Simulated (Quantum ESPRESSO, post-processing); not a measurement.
# Al2Se2, 1 layer: a series in biaxial strain, part 8 of 8

Aim: how the results for Al2Se2, 1 layer change with biaxial strain.

Quantum ESPRESSO 7.5; plane-wave DFT, PBE, GBRV ultrasoft pseudopotentials.

So far. Step 7 (Relaxing the ions, -3 %): The relaxation lowers the energy by 6 meV an atom. Step 9 (Relaxation with pw.x, 3 %): The relaxation lowers the energy by 5 meV an atom.

**11. Relaxation with pw.x, 4 % (continued)**

Step by step:

```
step  energy less that of the first step (eV)  largest force (eV/Å)
   1                                   0.0000                0.4590
   2                                  -0.0130                0.3416
   3                                  -0.0205                0.2321
   4                                  -0.0250                0.1511
   5                                  -0.0267                0.1749
   6                                  -0.0286                0.1653
   7                                  -0.0312                0.1107
   8                                  -0.0322                0.0151
   9                                  -0.0323                0.0062
```

The atoms that moved most (Å):

```
atom     dx     dy      dz  length
 Se4  0.000  0.000  -0.073   0.073
 Se1  0.000  0.000   0.073   0.073
```

The relaxed structure:

```cif
data_structure
_symmetry_space_group_name_H-M 'P 1'
_symmetry_Int_Tables_number 1
_cell_length_a 3.9266
_cell_length_b 3.9266
_cell_length_c 19.5404
_cell_angle_alpha 90.000
_cell_angle_beta 90.000
_cell_angle_gamma 120.000
_cell_volume 260.91
loop_
_atom_site_label
_atom_site_type_symbol
_atom_site_fract_x
_atom_site_fract_y
_atom_site_fract_z
_atom_site_occupancy
Se1 Se 0.33333 0.66667 0.37799 1
Al2 Al 0.00000 0.00000 0.43403 1
Al3 Al 0.00000 0.00000 0.56597 1
Se4 Se 0.33333 0.66667 0.62201 1
```

The relaxation lowers the energy by 8 meV an atom.

This step gave:

| Item | Value |
| --- | --- |
| free energy | -1371.7749 eV |
| Fermi energy | -0.9188 eV |

**12. SCF with pw.x, 4 %**

m8.scf.in reads:

```
&control
  prefix = 'm8.scf'
  outdir = './out'
  pseudo_dir = './pseudo'
  calculation = 'scf'
  tprnfor = .true.
/
&system
  ibrav = 0
  nat = 4
  ntyp = 2
  ecutwfc = 40
  ecutrho = 200
  occupations = 'smearing'
  smearing = 'fd'
  degauss = 0.002
  nbnd = 13
/
&electrons
  conv_thr = 1e-09
  mixing_beta = 0.4
  electron_maxstep = 120
  mixing_mode = 'plain'
/
ATOMIC_SPECIES
  Se  78.9710  se_pbe_v1.uspp.F.UPF
  Al  26.9815  al_pbe_v1.uspp.F.UPF
CELL_PARAMETERS angstrom
  3.92657625880000 0.00000000000000 0.00000000000000
  -1.96328812888000 3.40051478936000 0.00000000000000
  0.00000000000000 0.00000000000000 19.54041475200000
ATOMIC_POSITIONS crystal
  Se  0.333333333300 0.666666666700 0.377993450600
  Al  0.000000000000 0.000000000000 0.434029997800
  Al  0.000000000000 0.000000000000 0.565970002200
  Se  0.333333333300 0.666666666700 0.622006549400
K_POINTS automatic
  12 12 1 0 0 0
```

On the command line:

```sh
OMP_NUM_THREADS=1 mpirun -n 4 pw.x -nk 4 -in m8.scf.in > m8.scf.out
```

What it wrote:

```text
[banner, memory and clock lines left out]
Program PWSCF v.7.5 starts
[...]
Message from routine setup:
[...]
number of electrons       =        18.00
     number of Kohn-Sham states=           13
     kinetic-energy cutoff     =      40.0000  Ry
     charge density cutoff     =     200.0000  Ry
[...]
number of k points=    19  Fermi-Dirac smearing, width (Ry)=  0.0020
[...]
Dense  grid:    84119 G-vectors     FFT dimensions: (  36,  36, 180)
[...]
negative rho (up, down):  2.000E-04 0.000E+00
     Starting wfcs are   16 randomized atomic wfcs
[...]
negative rho (up, down):  2.664E-04 0.000E+00
[...]
estimated scf accuracy    <       0.10230578 Ry
[...]
negative rho (up, down):  3.163E-04 0.000E+00
[...]
estimated scf accuracy    <       0.02322459 Ry
[...]
negative rho (up, down):  3.437E-04 0.000E+00
[...]
estimated scf accuracy    <       0.00645292 Ry
[...]
negative rho (up, down):  3.577E-04 0.000E+00
[...]
estimated scf accuracy    <       0.00066757 Ry
[...]
negative rho (up, down):  3.664E-04 0.000E+00
[...]
estimated scf accuracy    <       0.00007318 Ry
[...]
negative rho (up, down):  3.689E-04 0.000E+00
[...]
estimated scf accuracy    <       0.00008538 Ry
[...]
negative rho (up, down):  3.717E-04 0.000E+00
[...]
estimated scf accuracy    <       0.00000026 Ry
[...]
negative rho (up, down):  3.734E-04 0.000E+00
[...]
estimated scf accuracy    <       0.00000003 Ry
[...]
negative rho (up, down):  3.745E-04 0.000E+00
[...]
estimated scf accuracy    <       0.00000004 Ry
[...]
negative rho (up, down):  3.763E-04 0.000E+00
[...]
the Fermi energy is    -0.9187 ev
!    total energy              =    -100.82347851 Ry
     estimated scf accuracy    <          3.8E-10 Ry
     smearing contrib. (-TS)   =      -0.00000000 Ry
     internal energy E=F+TS    =    -100.82347851 Ry
[...]
one-electron contribution =    -197.60859153 Ry
     hartree contribution      =     102.67893634 Ry
     xc contribution           =     -67.82938659 Ry
     ewald contribution        =      61.93556327 Ry
     convergence has been achieved in  10 iterations
     negative rho (up, down):  3.763E-04 0.000E+00
[...]
Total force =     0.000438     Total SCF correction =     0.000026
[...]
```

Elapsed: 15 s, on 4 MPI ranks of Arm Neoverse V1, shared host; peak memory 0.45 GiB; 59 s of CPU time.

This step gave:

| Item | Value |
| --- | --- |
| free energy | -1371.7733 eV |
| Fermi energy | -0.9187 eV |
| valence top, on the run's zero | -1.859 eV |
| conduction bottom, on the run's zero | -0.06604 eV |
| gap by band count | 1.793 eV |

**13. The series side by side**

The series in one table, energies over the lowest:

```
biaxial strain  energy (eV)  gap along the path (eV)  upper vacuum level over the valence top of the mesh (eV)  lower vacuum level over that top (eV)
          -4 %       0.1204                    2.076                                                     6.025                                  6.025
          -3 %       0.0662                    2.085                                                     5.979                                  5.979
          -2 %       0.0288                    2.097                                                     5.932                                  5.932
          -1 %       0.0070                    2.079                                                     5.886                                  5.886
           0 %       0.0000                    2.019                                                     5.843                                  5.843
           1 %       0.0067                    1.961                                                     5.796                                  5.796
           2 %       0.0264                    1.906                                                     5.751                                  5.751
           3 %       0.0581                    1.849                                                     5.708                                  5.708
           4 %       0.1011                    1.793                                                      5.67                                   5.67
```

**14. The arithmetic**

A parabola through the energies within ±2 % has E = 68.97 eV × ε² -0.051 eV × ε; for the curvature, over A = 12.345 Å² this is 68.97 × 1/12.345 × 16.02 = 90 N/m.

**15. Outcome**

```yaml
c11_c12: 90 N/m
gap_along_the_path_at_minus_4_and_at_4: 2.08, 1.79 eV
upper_vacuum_level_over_the_valence_top_of_the_mesh_at_minus_4_and_at_4: 6.02, 5.67 eV
lower_vacuum_level_over_that_top_at_minus_4_and_at_4: 6.02, 5.67 eV
```

The series holds 9 members; C11 + C12: 90 N/m (PBE, GBRV ultrasoft). The energy is lowest near zero strain. From -4 % to 4 % the gap along the path goes from 2.08 to 1.79 eV by way of 2.10 at -2 %. From -4 % to 4 % the upper vacuum level over the valence top of the mesh falls from 6.02 to 5.67 eV. From -4 % to 4 % the lower vacuum level over that top falls from 6.02 to 5.67 eV. Semilocal gaps are too small; the 1×1 cell can't ripple over many cells under compression as a free sheet would. No spin-orbit coupling.

[Logs are printed without paths, hosts, clocks, repeated set-up lines and the standing remarks that a program may print on its own settings, such as how far it seeks lower states.]

[Hosts, paths, dates, database ids (printed as entryN), source tags and the programs' standing remarks are cut or masked in the printed files.]

[Maps of the electrostatic potential energy from the unnamed code leave out the sawtooth potential of an applied field or a dipole correction, so their vacuum need not be flat; planar profiles and work functions include it.]
